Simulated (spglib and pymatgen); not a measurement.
Space group I4/mmm (No. 139); a = b = 4.2998 Å, c = 14.8357 Å, α = β = γ = 90.00°

| atom | site | symmetry | x | y | z |
|---|---|---|---|---|---|
| Cs | 4e | 4mm | 0.0000 | 0.0000 | 0.3537 |
| Mg | 2a | 4/mmm | 0.0000 | 0.0000 | 0.0000 |
| H | 4c | mmm. | 0.0000 | 0.5000 | 0.0000 |
| H | 4e | 4mm | 0.0000 | 0.0000 | 0.1308 |

**Question.** Compute the powder pattern for Fe Kα radiation (λ = 1.93735 Å).

**Answer.** Simulated powder pattern, Fe Kα, λ = 1.93735 Å (kinematic, ideal powder, no thermal factors, no anomalous dispersion; the 30 strongest lines at most, above 1 %, up to 2θ = 90°):

```csv
2θ (°),I/Imax (%),hkl
15.01,3.5,(002)
27.13,44,(101)
30.28,20,(004)
34.74,100,(103)
37.16,49,(110)
40.28,2.1,(112)
46.13,7.8,(006)
46.74,1.9,(105)
48.66,24,(114)
53.56,18,(200)
60.66,13,(116)
61.06,9.9,(211)
61.27,15,(107)
62.77,11,(204)
62.98,1.6,(008)
65.44,34,(213)
73.32,8.1,(206)
73.78,1.0,(215)
75.45,3.6,(118)
78.00,2.6,(109)
79.17,6.0,(220)
81.53,1.7,(0 0 10)
85.53,2.1,(301)
85.72,13,(217)
87.05,4.7,(224)
87.23,2.8,(208)
89.44,8.0,(303)
```

Coordinates from mp-23752 of the Materials Project (computed, not measured). Analysis: spglib and pymatgen, 0.01 Å.
